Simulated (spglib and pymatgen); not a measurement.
A powder of Ce3Cu4(P2O)2 is tetragonal.

Simulated powder pattern, Co Kα, λ = 1.79026 Å (kinematic, ideal powder, no thermal factors, no anomalous dispersion; the 18 strongest lines at most, above 1 %, up to 2θ = 90°):

| 2θ (°) | I/Imax (%) |
|---|---|
| 29.06 | 60 |
| 33.02 | 16 |
| 37.98 | 12 |
| 38.27 | 100 |
| 38.97 | 32 |
| 41.18 | 60 |
| 44.91 | 79 |
| 54.79 | 60 |
| 58.79 | 26 |
| 62.10 | 12 |
| 63.21 | 15 |
| 68.80 | 36 |
| 69.26 | 25 |
| 69.38 | 21 |
| 75.45 | 7.3 |
| 81.19 | 19 |
| 83.68 | 8.2 |
| 84.57 | 19 |

**Question.** What lattice and cell parameters give these lines?

**Answer.** Centring I, a = b = 3.8907 Å, c = 26.8378 Å, α = β = γ = 90.00°. Lines: 29.06° (103), 33.02° (105), 37.98° (110), 38.27° (107), 38.97° (0 0 10), 41.18° (114), 44.91° (116), 54.79° (200), 58.79° (1 0 13), 62.10° (1 1 12), 63.21° (213), 68.80° (217), 69.26° (2 0 10), 69.38° (1 1 14), 75.45° (1 0 17), 81.19° (220), 83.68° (0 0 20), 84.57° (2 1 13). The structure behind the pattern has space group I4/mmm (No. 139); the lines alone need not fix it.

Structure: Materials Project mp-1213889, relaxed with DFT. Analysis: spglib and pymatgen, 0.01 Å.
